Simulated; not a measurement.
Input for the program: R-CCSD(T)/cc-pVTZ on C5H5N (SMILES c1ccncc1).

Input for the program:
```yaml
crystal:
  periodic: [false, false, false]
  atoms:
    - {symbol: C, position_ang: [-0.11680233, 1.18355680, 0.03276175]}
    - {symbol: C, position_ang: [-1.23447477, 0.36175033, -0.01317273]}
    - {symbol: C, position_ang: [-1.04436226, -1.01490288, -0.05022520]}
    - {symbol: N, position_ang: [0.15712069, -1.59209917, -0.04407098]}
    - {symbol: C, position_ang: [1.22273677, -0.79256510, 0.00018719]}
    - {symbol: C, position_ang: [1.14009148, 0.59462829, 0.03964512]}
    - {symbol: H, position_ang: [-0.22307942, 2.26045570, 0.06257784]}
    - {symbol: H, position_ang: [-2.23463742, 0.77424706, -0.02029357]}
    - {symbol: H, position_ang: [-1.89710469, -1.68471011, -0.08653760]}
    - {symbol: H, position_ang: [2.19006843, -1.28387271, 0.00435483]}
    - {symbol: H, position_ang: [2.04044352, 1.19351179, 0.07477333]}
basis:
  gaussian:
    orbitals: cc-pVTZ
magnetization: {spin_polarized: false}
correlation: {method: ccsd_t, electrons: outside_noble_gas}
scf: {lower_state_search: off}
```

It printed:

```
WARN dft: RAYON_NUM_THREADS=6 ignored (pool sized by the plan → 6); use --threads N
Functional definition: HF
these checks for a lower state are left out or cut short: stability, starts, cluster_reference, orbital_swaps, neighbouring_geometries, increment
integrals: 1.59 GiB planned
1448 factors; integrals over basis functions are off by at most 1.1e-3 eV
mean field: 0.92 GiB planned
mean field evaluation 1: about -6711.4488 eV, gradient 3.4e1 eV
mean field evaluation 2: about -6711.8567 eV, gradient 3.4e1 eV
mean field evaluation 4: about -6715.0847 eV, gradient 4.7e0 eV
mean field evaluation 8: about -6715.1448 eV, gradient 3.0e-1 eV
mean field -6715.14525599 eV, -246.7770364686 hartree, gradient 1.8e-6 eV, S^2 0.000000; 0 other end points of the search recorded, 0 dependent functions left out
6 core orbitals not correlated
reference -6715.14525599 eV, -246.7770364686 hartree; 15, 15 occupied and 229, 229 virtual orbitals, 1448 factors
second order -26.74724132 eV of doubles, -0.00000000 eV of singles
coupled cluster: 5.67 GiB planned
cycle   1  -26.34549632 eV  change    4.0e-1 eV  update   1.2e-1
cycle   2  -27.09109910 eV  change   -7.5e-1 eV  update   3.9e-2
cycle   3  -27.24420195 eV  change   -1.5e-1 eV  update   1.7e-2
cycle   4  -27.23510305 eV  change    9.1e-3 eV  update   4.7e-3
cycle   5  -27.23639405 eV  change   -1.3e-3 eV  update   2.4e-3
cycle   6  -27.23755471 eV  change   -1.2e-3 eV  update   6.1e-4
cycle   7  -27.23726812 eV  change    2.9e-4 eV  update   3.0e-4
cycle   8  -27.23719346 eV  change    7.5e-5 eV  update   1.0e-4
cycle   9  -27.23722309 eV  change   -3.0e-5 eV  update   3.6e-5
perturbative correction -1.46449688 eV, -0.0538192676 hartree
Total energy: -6743.84697595 eV, -247.8318052226 hartree
Checks for a lower state left out: stability, starts, cluster_reference, orbital_swaps, neighbouring_geometries, increment
```

The run converged.

Cost: very roughly 8 core-minutes.
